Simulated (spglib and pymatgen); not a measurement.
Space group Cmcm (No. 63); a = 4.062 Å, b = 15.095 Å, c = 6.502 Å, α = β = γ = 90.00°

```csv
atom,site,symmetry,x,y,z
Ho,4c,m2m,0.0000,0.1195,0.2500
Ga,8f,m..,0.0000,0.3142,0.0517
Ga,4c,m2m,0.0000,0.0707,0.7500
Ga,4b,2/m..,0.0000,0.5000,0.0000
Ni,4c,m2m,0.0000,0.2243,0.7500
```

Problem. Expand the sites to the full conventional cell.

Solution. 24 atoms, in fractional coordinates:

```json
[
 {"atom": "Ho", "x": "0.0000", "y": "0.1195", "z": "0.2500"},
 {"atom": "Ho", "x": "0.0000", "y": "0.8805", "z": "0.7500"},
 {"atom": "Ho", "x": "0.5000", "y": "0.3805", "z": "0.7500"},
 {"atom": "Ho", "x": "0.5000", "y": "0.6195", "z": "0.2500"},
 {"atom": "Ga", "x": "0.0000", "y": "0.3142", "z": "0.0517"},
 {"atom": "Ga", "x": "0.0000", "y": "0.3142", "z": "0.4483"},
 {"atom": "Ga", "x": "0.0000", "y": "0.6858", "z": "0.5517"},
 {"atom": "Ga", "x": "0.0000", "y": "0.6858", "z": "0.9483"},
 {"atom": "Ga", "x": "0.5000", "y": "0.1858", "z": "0.5517"},
 {"atom": "Ga", "x": "0.5000", "y": "0.1858", "z": "0.9483"},
 {"atom": "Ga", "x": "0.5000", "y": "0.8142", "z": "0.0517"},
 {"atom": "Ga", "x": "0.5000", "y": "0.8142", "z": "0.4483"},
 {"atom": "Ga", "x": "0.0000", "y": "0.0707", "z": "0.7500"},
 {"atom": "Ga", "x": "0.0000", "y": "0.9293", "z": "0.2500"},
 {"atom": "Ga", "x": "0.5000", "y": "0.4293", "z": "0.2500"},
 {"atom": "Ga", "x": "0.5000", "y": "0.5707", "z": "0.7500"},
 {"atom": "Ga", "x": "0.0000", "y": "0.5000", "z": "0.0000"},
 {"atom": "Ga", "x": "0.0000", "y": "0.5000", "z": "0.5000"},
 {"atom": "Ga", "x": "0.5000", "y": "0.0000", "z": "0.0000"},
 {"atom": "Ga", "x": "0.5000", "y": "0.0000", "z": "0.5000"},
 {"atom": "Ni", "x": "0.0000", "y": "0.2243", "z": "0.7500"},
 {"atom": "Ni", "x": "0.0000", "y": "0.7757", "z": "0.2500"},
 {"atom": "Ni", "x": "0.5000", "y": "0.2757", "z": "0.2500"},
 {"atom": "Ni", "x": "0.5000", "y": "0.7243", "z": "0.7500"}
]
```

Structure: Materials Project mp-30645, relaxed with DFT. By spglib and pymatgen, symprec 0.01 Å.
